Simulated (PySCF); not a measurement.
Gas-phase reaction: GeCl4 + HCl = GeHCl + 4 Cl

Computed with PySCF and rigid-rotor harmonic-oscillator thermochemistry at 1 bar. † marks an energy on the PBE0/def2-TZVP geometry and frequencies. MP2 and CCSD(T) freeze the core. Open shells (unrestricted): Cl (multiplicity 2, electronic degeneracy 6); the rest are closed-shell singlets. Spin-orbit splitting is ignored; it lowers the true energy and changes the entropy of Cl. Ge: all electrons, no relativistic terms. GeHCl: computed as isolated molecules; such fragments, hydroxides, amides, oligomers or adducts are transient or little studied in the gas. MP2 isn't extrapolated to the basis-set limit; its ΔH°(298 K) is 1101.8 kJ in def2-SVP and 1198.8 kJ in def2-TZVPP. CCSD(T) isn't extrapolated to the basis-set limit; its ΔH°(298 K) is 1034.5 kJ in def2-SVP and 1114.7 kJ in def2-TZVPP. The harmonic model lacks anharmonicity and excited electronic states, which grow with temperature; levels with a mode under 35 cm⁻¹ are left out.

ΔH° and ΔS° at 298 K: CCSD(T)/def2-SVP† 1034 kJ, 402 J/K; CCSD(T)/def2-TZVPP† 1115 kJ, 402 J/K; MP2/def2-TZVPP† 1199 kJ, 402 J/K; PBE0/def2-SVP† 1124 kJ, 402 J/K.

Question: With the heat capacities included, give log10 K (1 bar) at 500, 1000, 1600, 1800, 2500 K from CCSD(T)/def2-SVP†, CCSD(T)/def2-TZVPP†, MP2/def2-TZVPP†, PBE0/def2-SVP†.

Answer: 
| T (K) | CCSD(T)/def2-SVP† | CCSD(T)/def2-TZVPP† | MP2/def2-TZVPP† | PBE0/def2-SVP† |
|---|---|---|---|---|
| 500 | -87.1 | -95.5 | -104.3 | -96.4 |
| 1000 | -33.1 | -37.3 | -41.7 | -37.7 |
| 1600 | -12.8 | -15.5 | -18.2 | -15.8 |
| 1800 | -9.1 | -11.4 | -13.9 | -11.7 |
| 2500 | -0.7 | -2.4 | -4.2 | -2.6 |
